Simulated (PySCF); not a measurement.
Gas-phase reaction: AlCl + H₂ ⇌ AlH₂Cl

Energies from PySCF (xtb for GFN2), thermal terms from the rigid-rotor harmonic-oscillator model, ideal gas at 1 bar. † marks an energy on the PBE0/def2-TZVP geometry and frequencies; other levels use their own. MP2 and CCSD(T) freeze the core. 6-31G* has spherical d functions here. All species are closed-shell singlets. AlH₂Cl: computed as isolated molecules; such fragments, hydroxides, amides, oligomers or adducts are transient or little studied in the gas. MP2 isn't extrapolated to the basis-set limit; its ΔH°(298 K) is -81.9 kJ in def2-SVP and -72.8 kJ in def2-TZVPP. CCSD(T) isn't extrapolated to the basis-set limit; its ΔH°(298 K) is -70.2 kJ in def2-SVP and -65.6 kJ in def2-TZVPP. The harmonic model lacks anharmonicity and excited electronic states, which grow with temperature; levels with a mode under 35 cm⁻¹ are left out.

ΔH° and ΔS° at 298 K: BLYP/def2-TZVP† -46 kJ, -105 J/K; CCSD(T)/def2-SVP† -70 kJ, -105 J/K; GFN2-xTB -254 kJ, -105 J/K; HF/6-31G* -78 kJ, -106 J/K; MP2/def2-SVP† -82 kJ, -105 J/K; PBE0/def2-SVP† -81 kJ, -105 J/K.

Task: With the heat capacities included, give log10 K (1 bar) at 500, 1200, 1400, 1600, 2000 K from BLYP/def2-TZVP†, CCSD(T)/def2-SVP†, GFN2-xTB, HF/6-31G*, MP2/def2-SVP†, PBE0/def2-SVP†.

Result: 
| T (K) | BLYP/def2-TZVP† | CCSD(T)/def2-SVP† | GFN2-xTB | HF/6-31G* | MP2/def2-SVP† | PBE0/def2-SVP† |
|---|---|---|---|---|---|---|
| 500 | -0.7 | 1.8 | 21.0 | 2.5 | 3.0 | 2.9 |
| 1200 | -3.6 | -2.6 | 5.5 | -2.3 | -2.1 | -2.1 |
| 1400 | -3.9 | -3.0 | 3.9 | -2.8 | -2.6 | -2.6 |
| 1600 | -4.1 | -3.3 | 2.7 | -3.2 | -2.9 | -3.0 |
| 2000 | -4.4 | -3.7 | 1.1 | -3.6 | -3.4 | -3.5 |
